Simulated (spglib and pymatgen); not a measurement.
Na$_{2}$PdSe$_{2}$: one structure

```cif
data_Na8Pd4Se8
_chemical_formula_sum 'Na8 Pd4 Se8'
_space_group_name_H-M_alt 'Cmc21'
_space_group_IT_number 36
_space_group_name_Hall 'C 2c -2'
_cell_length_a 3.70921
_cell_length_b 10.68532
_cell_length_c 11.29773
_cell_angle_alpha 90.000
_cell_angle_beta 90.000
_cell_angle_gamma 90.000
loop_
_atom_site_label
_atom_site_type_symbol
_atom_site_symmetry_multiplicity
_atom_site_Wyckoff_symbol
_atom_site_fract_x
_atom_site_fract_y
_atom_site_fract_z
_atom_site_occupancy
Na1 Na 4 a 0.00000 0.43652 0.12757 1
Na2 Na 4 a 0.00000 0.17492 0.90640 1
Pd1 Pd 4 a 0.00000 0.13553 0.24839 1
Se1 Se 4 a 0.00000 0.72226 0.12688 1
Se2 Se 4 a 0.00000 0.54722 0.36876 1
```

### Question
Which lines does a powder of this crystal give with Cu Kα radiation (λ = 1.54184 Å)?

### Answer
Simulated powder pattern, Cu Kα, λ = 1.54184 Å (kinematic, ideal powder, no thermal factors, no anomalous dispersion; the 30 strongest lines at most, above 1 %, up to 2θ = 90°):

| 2θ (°) | d (Å) | I/Imax (%) | hkl |
|---|---|---|---|
| 15.69 | 5.649 | 45 | (002) |
| 18.37 | 4.830 | 100 | (021) |
| 22.91 | 3.882 | 38 | (022) |
| 29.01 | 3.078 | 16 | (023) |
| 30.01 | 2.978 | 15 | (112) |
| 34.50 | 2.600 | 16 | (041) |
| 34.92 | 2.569 | 19 | (130) |
| 34.98 | 2.565 | 58 | (113) |
| 35.85 | 2.505 | 34 | (131) |
| 37.23 | 2.415 | 9.7 | (042) |
| 38.50 | 2.339 | 28 | (132) |
| 41.04 | 2.199 | 41 | (114) |
| 41.44 | 2.179 | 10 | (043) |
| 42.60 | 2.122 | 17 | (133) |
| 46.81 | 1.941 | 16 | (044) |
| 47.90 | 1.899 | 19 | (115) |
| 49.12 | 1.855 | 19 | (200) |
| 49.91 | 1.827 | 21 | (151) |
| 52.88 | 1.731 | 12 | (221) |
| 54.86 | 1.673 | 6.9 | (222) |
| 57.22 | 1.610 | 7.7 | (063) |
| 61.01 | 1.519 | 7.6 | (136) |
| 66.17 | 1.412 | 11 | (008)+(243) |
| 66.20 | 1.412 | 9.0 | (170) |
| 66.90 | 1.399 | 6.3 | (065) |
| 68.68 | 1.367 | 6.3 | (137) |
| 70.19 | 1.341 | 9.3 | (244) |
| 78.71 | 1.216 | 6.1 | (263) |
| 86.65 | 1.124 | 6.1 | (208) |
| 87.32 | 1.117 | 6.3 | (265) |

Structure: Materials Project mp-1078751, relaxed with DFT. Worked out with spglib and pymatgen to 0.01 Å.
